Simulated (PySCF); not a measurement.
Gas-phase reaction: 6 I₂ + Si₃O₃ = 3 SiI₄ + O₃

Energies from PySCF (xtb for GFN2), thermal terms from the rigid-rotor harmonic-oscillator model, ideal gas at 1 bar. † marks an energy on the PBE0/def2-TZVP geometry and frequencies; other levels use their own. All species are closed-shell singlets. B3LYP is the form with VWN-RPA correlation. I: scalar-relativistic def2 core potential, no spin-orbit coupling. Si₃O₃: computed as isolated molecules; such fragments, hydroxides, amides, oligomers or adducts are transient or little studied in the gas. The harmonic model lacks anharmonicity and excited electronic states, which grow with temperature; levels with a mode under 35 cm⁻¹ are left out. Strong static correlation: O₃. Soft modes under 120 cm⁻¹ make the harmonic entropy rough for Si₃O₃, SiI₄.

ΔH° and ΔS° at 298 K: B3LYP/def2-TZVP† 277 kJ, -408 J/K; BLYP/def2-TZVP† 278 kJ, -408 J/K; GFN2-xTB 497 kJ, -394 J/K; PBE/def2-TZVP† 57 kJ, -408 J/K.

With the heat capacities included, give log10 K (1 bar) at 800, 1000, 1200, 1600, 1800 K from B3LYP/def2-TZVP†, BLYP/def2-TZVP†, GFN2-xTB, PBE/def2-TZVP†.


| T (K) | B3LYP/def2-TZVP† | BLYP/def2-TZVP† | GFN2-xTB | PBE/def2-TZVP† |
|---|---|---|---|---|
| 800 | -39.0 | -39.0 | -52.6 | -24.6 |
| 1000 | -35.2 | -35.2 | -46.0 | -23.7 |
| 1200 | -32.6 | -32.7 | -41.5 | -23.0 |
| 1600 | -29.3 | -29.4 | -35.8 | -22.1 |
| 1800 | -28.2 | -28.2 | -33.9 | -21.8 |
